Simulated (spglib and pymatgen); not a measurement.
## BaGe$_{2}$: one structure

BaGe₂: orthorhombic, a = 9.2007 Å, b = 6.8659 Å, c = 11.7344 Å, α = 90.00°, β = 90.00°, γ = 90.00°.

Q: Give the spacings of the planes (1 -2 2) and (111) and the angle between them.

A: d(1 -2 2) = 2.820 Å, d(111) = 4.982 Å, angle between normals 103.1°; both lie in the zone [-4 1 3].

Q: Give the spacings of the planes (032) and (100) and the angle between them.

A: d(032) = 2.132 Å, d(100) = 9.201 Å, angle between normals 90.0°; both lie in the zone [0 2 -3].

Q: Give the spacings of the planes (203) and (201) and the angle between them.

A: d(203) = 2.980 Å, d(201) = 4.283 Å, angle between normals 28.2°; both lie in the zone [010].

Structure: Materials Project mp-2139, relaxed with DFT. Analysis: spglib and pymatgen, 0.01 Å.
